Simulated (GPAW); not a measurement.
# 1T-HfSTe monolayer in an electric field

Aim: the dipole that a field along the normal induces in 1T-HfSTe monolayer.

Method: GPAW, PAW setups; layer in a repeated cell with vacuum, relaxation of atoms and in-plane cell, in the first sound run; inputs show where later runs differ, in GPAW 26.7.0.

This is a report of a sequence of runs, with most program output left out.

## Step 1: Set-up

The cell holds 3 atoms: 1 Te, 1 Hf and 1 S. Its edges and angles: a = 3.805 Å, b = 3.805 Å, c = 21.479 Å, α = 90.0°, β = 90.0°, γ = 120.0°. Vacuum lies along c.

As a file:

```cif
data_structure
_symmetry_space_group_name_H-M 'P 1'
_symmetry_Int_Tables_number 1
_cell_length_a 3.8050
_cell_length_b 3.8050
_cell_length_c 21.4792
_cell_angle_alpha 90.000
_cell_angle_beta 90.000
_cell_angle_gamma 120.000
_cell_volume 269.31
loop_
_atom_site_label
_atom_site_type_symbol
_atom_site_fract_x
_atom_site_fract_y
_atom_site_fract_z
_atom_site_occupancy
Te1 Te 0.66667 0.33333 0.41901 1
Hf2 Hf 0.00000 0.00000 0.51241 1
S3 S 0.33333 0.66667 0.58099 1
```

## Step 2: Relaxation

Forces are removed first; all later runs use this geometry.

Input file run.py:

```python
import json
import numpy as np
from ase import Atoms
from ase.filters import FrechetCellFilter
from ase.optimize import BFGS
from gpaw import GPAW, PW

slab = Atoms(
    ['Te', 'Hf', 'S'],
    positions=[
        [1.90250, 1.09841, 9.00000],
        [0.00000, 0.00000, 11.00614],
        [-0.00000, 2.19682, 12.47924]],
    cell=[[3.805, 0.0, 0.0], [-1.9025, 3.29523, 0.0], [0.0, 0.0, 21.4792]],
    pbc=[True, True, True])

slab.calc = GPAW(mode=PW(600), xc='PBE', kpts={'size': (9, 9, 1), 'gamma': True},
                 occupations={'name': 'fermi-dirac', 'width': 0.05}, nbands='160%',
                 convergence={'density': 1e-05}, maxiter=200,
                 symmetry={'tolerance': 1e-3}, txt='slab.txt')
result = {}
# The in-plane cell is free; stress needs a cell that repeats along all three vectors
path = []
opt = BFGS(FrechetCellFilter(slab, mask=[1, 1, 0, 0, 0, 1]), maxstep=0.2)
opt.attach(lambda: path.append((slab.get_potential_energy(), slab.positions.tolist(), slab.get_forces().tolist())))
result['relaxed'] = bool(opt.run(fmax=0.02, steps=45))
result['path'] = path
result['cell'] = slab.cell.tolist()
print('in-plane lattice', slab.cell.cellpar().round(4)[[0, 1, 5]])
energy = slab.get_potential_energy()
fermi = slab.calc.get_fermi_level()
v = slab.calc.get_electrostatic_potential().mean((0, 1)) - fermi
n = slab.calc.get_pseudo_density().mean((0, 1))
L = slab.cell[2, 2]
z = np.arange(len(v)) * L / len(v)
low, high = slab.positions[:, 2].min(), slab.positions[:, 2].max()
below, above = np.interp([low - 6.8, high + 6.8], z, v)
slopes = [np.interp(x, z, np.gradient(v, z)) for x in (low - 6.8, high + 6.8)]
eps = np.array([[slab.calc.get_eigenvalues(k, s) for k in range(len(slab.calc.get_ibz_k_points()))]
                for s in range(slab.calc.get_number_of_spins())]) - fermi
top, bottom = eps[eps < 0].max(), eps[eps > 0].min()
dipole = slab.get_dipole_moment()[2]
print(f'energy {energy:.4f} eV, Fermi level {fermi:.4f} eV, dipole {dipole:.5f} e A')
print(f'potential 6.8 A off the faces, from the Fermi level: lower {below:.4f} eV, upper {above:.4f} eV')
print(f'slope of the potential there: lower {slopes[0]:.5f}, upper {slopes[1]:.5f} eV/A')
print(f'nearest levels on the mesh: {top:.4f} and {bottom:.4f} eV')
print('magnetic moment', round(slab.get_magnetic_moment(), 3))
result.update(energy=energy, fermi=fermi, dipole=dipole, below=below, above=above, slopes=slopes, edges=[top, bottom],
              z=z.tolist(), v=v.tolist(), n=n.tolist(), positions=slab.positions.tolist(),
              forces=slab.get_forces(apply_constraint=False).tolist(), moments=slab.get_magnetic_moments().tolist())
json.dump(result, open('result.json', 'w'))
```

Run with:

```
> OMP_NUM_THREADS=1 OPENBLAS_NUM_THREADS=1 python run.py
```

The job ended after 8.3 min (1 thread of Arm Neoverse V1, shared host; peak memory 0.4 GiB).

This step gave:

```
dipole along the normal                    : -0.01023 e·Å
levels nearest the Fermi level on the mesh : -0.3908, 0.05250 eV from the Fermi level
```

The electrostatic potential energy of an electron (without an applied field's), less the Fermi level, planar mean by z:

z (Å), electrostatic potential energy of an electron (without an applied field's), less the Fermi level, planar mean (eV) and a bar from the least value:
```
        0        4.7 ##############################
        1        4.7 ##############################
        2        4.7 ##############################
        3        4.7 ##############################
        4        4.7 ##############################
        5        4.6 ##############################
        6        4.6 ##############################
        7        4.5 ##############################
        8        2.3 ###########################
        9      -16.2 
       10       -3.8 ##################
       11      -16.4 
       12      -10.3 #########
       13        0.2 ########################
       14        4.5 ##############################
       15        4.7 ##############################
       16        4.7 ##############################
       17        4.7 ##############################
       18        4.7 ##############################
       19        4.7 ##############################
       20        4.7 ##############################
       21        4.7 ##############################
```

Table of pseudo valence density, planar mean by z:

z (Å), pseudo valence density, planar mean (e/Å³) and a bar:
```
      5.5      0.000 
      6.0      0.000 
      6.5      0.001 
      7.0      0.006 
      7.5      0.026 #
      8.0      0.098 ###
      8.5      0.243 #########
      9.0      0.132 #####
      9.5      0.271 ##########
     10.0      0.287 ##########
     10.5      0.405 ##############
     11.0      0.848 ##############################
     11.5      0.544 ###################
     12.0      0.408 ##############
     12.5      0.314 ###########
     13.0      0.199 #######
     13.5      0.054 ##
     14.0      0.011 
     14.5      0.002 
     15.0      0.000 
     15.5      0.000 
     16.0      0.000
```

The relaxation lowered the energy of the cell by 0.189 eV (energies extrapolated to zero smearing; the optimiser's log prints free energies). The largest force left on a free atom is 0.015 eV/Å.

## Step 3: The slab's potential

The work function is the vacuum plateau of the electrostatic potential less the Fermi level; a dipole layer lets the two faces have plateaus of their own.

This step: GPAW, PAW setups; slab in vacuum (GPAW 26.7.0).

The cell differs from the one that the last finished run ended in (c 21.479 → 21.203 Å).

run.py, as its differences from that of step 2:

```diff
@@ -3,4 +3,2 @@
 from ase import Atoms
-from ase.filters import FrechetCellFilter
-from ase.optimize import BFGS
 from gpaw import GPAW, PW
@@ -10,21 +8,14 @@
     positions=[
-        [1.90250, 1.09841, 9.00000],
-        [0.00000, 0.00000, 11.00614],
-        [-0.00000, 2.19682, 12.47924]],
-    cell=[[3.805, 0.0, 0.0], [-1.9025, 3.29523, 0.0], [0.0, 0.0, 21.4792]],
-    pbc=[True, True, True])
+        [1.90029, 1.09713, 9.00000],
+        [-0.00000, -0.00000, 10.90395],
+        [-0.00000, 2.19427, 12.20298]],
+    cell=[[3.80058, 0.0, 0.0], [-1.90029, 3.2914, 0.0], [0.0, 0.0, 21.203]],
+    pbc=[True, True, False])
 
-slab.calc = GPAW(mode=PW(600), xc='PBE', kpts={'size': (9, 9, 1), 'gamma': True},
+slab.calc = GPAW(mode=PW(400), xc='PBE', kpts={'size': (9, 9, 1), 'gamma': True},
                  occupations={'name': 'fermi-dirac', 'width': 0.05}, nbands='160%',
                  convergence={'density': 1e-05}, maxiter=200,
+                 poissonsolver={'dipolelayer': 'xy'},
                  symmetry={'tolerance': 1e-3}, txt='slab.txt')
 result = {}
-# The in-plane cell is free; stress needs a cell that repeats along all three vectors
-path = []
-opt = BFGS(FrechetCellFilter(slab, mask=[1, 1, 0, 0, 0, 1]), maxstep=0.2)
-opt.attach(lambda: path.append((slab.get_potential_energy(), slab.positions.tolist(), slab.get_forces().tolist())))
-result['relaxed'] = bool(opt.run(fmax=0.02, steps=45))
-result['path'] = path
-result['cell'] = slab.cell.tolist()
-print('in-plane lattice', slab.cell.cellpar().round(4)[[0, 1, 5]])
 energy = slab.get_potential_energy()
```

Elapsed: 33 s, on 1 thread; peak memory 0.21 GiB.

Numbers from this step:

```
dipole along the normal                    : -0.007877 e·Å
levels nearest the Fermi level on the mesh : -0.3912, 0.05256 eV from the Fermi level
upper work function                        : 4.738 eV
lower work function                        : 4.630 eV
```

Electrostatic potential energy of an electron (without an applied field's), less the Fermi level, planar mean against z:

z (Å), electrostatic potential energy of an electron (without an applied field's), less the Fermi level, planar mean (eV) and a bar from the least value:
```
        0        4.7 ##############################
        1        4.6 ##############################
        2        4.6 ##############################
        3        4.6 ##############################
        4        4.6 ##############################
        5        4.6 ##############################
        6        4.6 ##############################
        7        4.4 ##############################
        8        1.3 #########################
        9      -17.2 
       10       -3.8 ##################
       11      -16.1 ##
       12      -12.3 #######
       13        1.6 ##########################
       14        4.6 ##############################
       15        4.7 ##############################
       16        4.7 ##############################
       17        4.7 ##############################
       18        4.7 ##############################
       19        4.7 ##############################
       20        4.7 ##############################
       21        4.7 ##############################
```

Pseudo valence density, planar mean against z:

| z (Å) | pseudo valence density, planar mean (e/Å³) |
| --- | --- |
| 0.00 | 0 |
| 0.65 | 0 |
| 1.08 | 0 |
| 1.73 | 0 |
| 2.16 | 0 |
| 2.81 | 0 |
| 3.46 | 0 |
| 3.89 | 0 |
| 4.54 | 9.1e-6 |
| 5.19 | 5.0e-5 |
| 5.63 | 1.7e-4 |
| 6.27 | 0.00111 |
| 6.71 | 0.00383 |
| 7.36 | 0.0244 |
| 8.01 | 0.132 |
| 8.44 | 0.259 |
| 9.09 | 0.118 |
| 9.74 | 0.304 |
| 10.17 | 0.304 |
| 10.82 | 0.826 |
| 11.25 | 0.638 |
| 11.90 | 0.404 |
| 12.55 | 0.310 |
| 12.98 | 0.157 |
| 13.63 | 0.0236 |
| 14.28 | 0.00300 |
| 14.71 | 7.7e-4 |
| 15.36 | 1.0e-4 |
| 15.79 | 2.6e-5 |
| 16.44 | 3.8e-6 |
| 17.09 | 0 |
| 17.52 | 0 |
| 18.17 | 0 |
| 18.82 | 0 |
| 19.26 | 0 |
| 19.90 | 0 |
| 20.34 | 0 |
| 20.99 | 0 |

The potential is flat to 5.5e-5 eV/Å where it is read, so the vacuum is wide enough.

## Step 4: In a field

A uniform field along the normal polarises the slab; the atoms stay fixed, so this is the electronic response alone.

run.py, as its differences from that of step 3:

```diff
@@ -4,2 +4,3 @@
 from gpaw import GPAW, PW
+from gpaw.external import ConstantElectricField
 
@@ -18,2 +19,3 @@
                  poissonsolver={'dipolelayer': 'xy'},
+                 external=ConstantElectricField(-0.2, [0, 0, 1]),
                  symmetry={'tolerance': 1e-3}, txt='slab.txt')
```

Elapsed: 2 min, on 1 thread; peak memory 0.3 GiB.

Numbers from this step:

```
dipole along the normal                                         : -0.08140 e·Å
levels nearest the Fermi level on the mesh                      : -0.3781, 0.05049 eV from the Fermi level
potential below the slab, the applied field's own ramp left out : 4.068 eV from the Fermi level
potential above the slab, the applied field's own ramp left out : 5.245 eV from the Fermi level
```

Table of electrostatic potential energy of an electron (without an applied field's), less the Fermi level, planar mean by z:

| z (Å) | electrostatic potential energy of an electron (without an applied field's), less the Fermi level, planar mean (eV) |
| --- | --- |
| 0.0 | 4.66 |
| 0.5 | 4.07 |
| 1.0 | 4.07 |
| 1.5 | 4.07 |
| 2.0 | 4.07 |
| 2.5 | 4.07 |
| 3.0 | 4.07 |
| 3.5 | 4.07 |
| 4.0 | 4.07 |
| 4.5 | 4.07 |
| 5.0 | 4.07 |
| 5.5 | 4.07 |
| 6.0 | 4.06 |
| 6.5 | 4.03 |
| 7.0 | 3.89 |
| 7.5 | 3.28 |
| 8.0 | 0.830 |
| 8.5 | -7.61 |
| 9.0 | -17.5 |
| 9.5 | -8.68 |
| 10.0 | -3.92 |
| 10.5 | -10.7 |
| 11.0 | -16.0 |
| 11.5 | -9.04 |
| 12.0 | -12.1 |
| 12.5 | -7.32 |
| 13.0 | 2.07 |
| 13.5 | 4.57 |
| 14.0 | 5.10 |
| 14.5 | 5.21 |
| 15.0 | 5.24 |
| 15.5 | 5.24 |
| 16.0 | 5.25 |
| 16.5 | 5.25 |
| 17.0 | 5.25 |
| 17.5 | 5.25 |
| 18.0 | 5.25 |
| 18.5 | 5.25 |
| 19.0 | 5.25 |
| 19.5 | 5.25 |
| 20.0 | 5.25 |
| 20.5 | 5.25 |
| 21.0 | 4.99 |

The dipole is now -0.0814 e Å, against -0.0079 in the run without a field.

## Step 5: In a field

run.py, as its differences from that of step 4:

```diff
@@ -19,3 +19,3 @@
                  poissonsolver={'dipolelayer': 'xy'},
-                 external=ConstantElectricField(-0.2, [0, 0, 1]),
+                 external=ConstantElectricField(-0.1, [0, 0, 1]),
                  symmetry={'tolerance': 1e-3}, txt='slab.txt')
```

The job ended after 1.8 min (1 thread; peak memory 0.31 GiB).

Numbers from this step:

- dipole along the normal: -0.04446 e·Å
- levels nearest the Fermi level on the mesh: -0.3847, 0.05148 eV from the Fermi level
- potential below the slab, the applied field's own ramp left out: 4.348 eV from the Fermi level
- potential above the slab, the applied field's own ramp left out: 4.991 eV from the Fermi level

Electrostatic potential energy of an electron (without an applied field's), less the Fermi level, planar mean against z:

| z (Å) | electrostatic potential energy of an electron (without an applied field's), less the Fermi level, planar mean (eV) |
| --- | --- |
| 0 | 4.67 |
| 1 | 4.35 |
| 2 | 4.35 |
| 3 | 4.35 |
| 4 | 4.35 |
| 5 | 4.35 |
| 6 | 4.34 |
| 7 | 4.16 |
| 8 | 1.06 |
| 9 | -17.4 |
| 10 | -3.87 |
| 11 | -16.0 |
| 12 | -12.2 |
| 13 | 1.86 |
| 14 | 4.85 |
| 15 | 4.98 |
| 16 | 4.99 |
| 17 | 4.99 |
| 18 | 4.99 |
| 19 | 4.99 |
| 20 | 4.99 |
| 21 | 4.85 |

The dipole is now -0.0445 e Å, against -0.0079 in the run without a field.

## Step 6: In a field

run.py, as its differences from that of step 5:

```diff
@@ -19,3 +19,3 @@
                  poissonsolver={'dipolelayer': 'xy'},
-                 external=ConstantElectricField(-0.1, [0, 0, 1]),
+                 external=ConstantElectricField(-0.05, [0, 0, 1]),
                  symmetry={'tolerance': 1e-3}, txt='slab.txt')
```

It took 1.8 min on 1 thread; peak memory 0.3 GiB.

## Step 7: Field on

run.py, as its differences from that of step 6:

```diff
@@ -19,3 +19,3 @@
                  poissonsolver={'dipolelayer': 'xy'},
-                 external=ConstantElectricField(-0.05, [0, 0, 1]),
+                 external=ConstantElectricField(0.05, [0, 0, 1]),
                  symmetry={'tolerance': 1e-3}, txt='slab.txt')
```

Wall time 1.8 min (1 thread); peak memory 0.3 GiB.

Table of electrostatic potential energy of an electron (without an applied field's), less the Fermi level, planar mean by z:

| z (Å) | electrostatic potential energy of an electron (without an applied field's), less the Fermi level, planar mean (eV) |
| --- | --- |
| 0.0 | 4.69 |
| 0.5 | 4.77 |
| 1.0 | 4.77 |
| 1.5 | 4.77 |
| 2.0 | 4.77 |
| 2.5 | 4.77 |
| 3.0 | 4.77 |
| 3.5 | 4.77 |
| 4.0 | 4.77 |
| 4.5 | 4.77 |
| 5.0 | 4.77 |
| 5.5 | 4.77 |
| 6.0 | 4.76 |
| 6.5 | 4.72 |
| 7.0 | 4.57 |
| 7.5 | 3.93 |
| 8.0 | 1.42 |
| 8.5 | -7.12 |
| 9.0 | -17.2 |
| 9.5 | -8.42 |
| 10.0 | -3.79 |
| 10.5 | -10.7 |
| 11.0 | -16.1 |
| 11.5 | -9.27 |
| 12.0 | -12.4 |
| 12.5 | -7.77 |
| 13.0 | 1.53 |
| 13.5 | 3.97 |
| 14.0 | 4.48 |
| 14.5 | 4.59 |
| 15.0 | 4.61 |
| 15.5 | 4.61 |
| 16.0 | 4.61 |
| 16.5 | 4.61 |
| 17.0 | 4.61 |
| 17.5 | 4.61 |
| 18.0 | 4.61 |
| 18.5 | 4.61 |
| 19.0 | 4.61 |
| 19.5 | 4.61 |
| 20.0 | 4.61 |
| 20.5 | 4.61 |
| 21.0 | 4.65 |

## Step 8: In a field

run.py, as its differences from that of step 7:

```diff
@@ -19,3 +19,3 @@
                  poissonsolver={'dipolelayer': 'xy'},
-                 external=ConstantElectricField(0.05, [0, 0, 1]),
+                 external=ConstantElectricField(0.1, [0, 0, 1]),
                  symmetry={'tolerance': 1e-3}, txt='slab.txt')
```

The job ended after 1.8 min (1 thread; peak memory 0.31 GiB).

The dipole is now 0.0295 e Å, against -0.0079 in the run without a field.

## Step 9: In a field

run.py, as its differences from that of step 8:

```diff
@@ -19,3 +19,3 @@
                  poissonsolver={'dipolelayer': 'xy'},
-                 external=ConstantElectricField(0.1, [0, 0, 1]),
+                 external=ConstantElectricField(0.2, [0, 0, 1]),
                  symmetry={'tolerance': 1e-3}, txt='slab.txt')
```

Elapsed: 1.9 min, on 1 thread; peak memory 0.3 GiB.

[end of part 1 of 2]

[Logs are printed without paths, hosts, clocks, repeated set-up lines and the standing remarks that a program may print on its own settings, such as how far it seeks lower states.]

[Hosts, paths, dates, database ids (printed as entryN), source tags and the programs' standing remarks are cut or masked in the printed files.]
